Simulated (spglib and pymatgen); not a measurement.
**YbS structure problem**

YbS is modelled in the cubic space group Fm-3m (No. 225), the rock salt structure, Pearson symbol cF8. Lattice parameters: a = b = c = 5.664 Å, α = β = γ = 90.00°. Yb on 4b is coordinated by 6 S at 2.832 Å (octahedral). S on 4a is coordinated by 6 Yb at 2.832 Å (octahedral). (Neighbours: up to the widest gap in distance over summed covalent radii, below 1.35, at either atom; cation-cation contacts left out.)

Problem. Compute the powder pattern for neutron radiation (λ = 1.5401 Å).

Solution. Simulated powder pattern, neutron, λ = 1.5401 Å (kinematic, ideal powder, no thermal factors, coherent scattering alone; the 30 strongest lines at most, above 1 %, up to 2θ = 90°):

```json
[
 {"2θ (°)": "27.24", "I/Imax (%)": "66", "hkl": "(111)"},
 {"2θ (°)": "31.56", "I/Imax (%)": "96", "hkl": "(200)"},
 {"2θ (°)": "45.23", "I/Imax (%)": "100", "hkl": "(220)"},
 {"2θ (°)": "53.61", "I/Imax (%)": "59", "hkl": "(311)"},
 {"2θ (°)": "56.20", "I/Imax (%)": "47", "hkl": "(222)"},
 {"2θ (°)": "65.89", "I/Imax (%)": "27", "hkl": "(400)"},
 {"2θ (°)": "72.69", "I/Imax (%)": "38", "hkl": "(331)"},
 {"2θ (°)": "74.89", "I/Imax (%)": "93", "hkl": "(420)"},
 {"2θ (°)": "83.53", "I/Imax (%)": "83", "hkl": "(422)"},
 {"2θ (°)": "89.90", "I/Imax (%)": "41", "hkl": "(511)+(333)"}
]
```

The structure is the DFT-relaxed one (GGA, GGA+U or r2SCAN) of Materials Project entry mp-1820. Worked out with spglib and pymatgen to 0.01 Å.
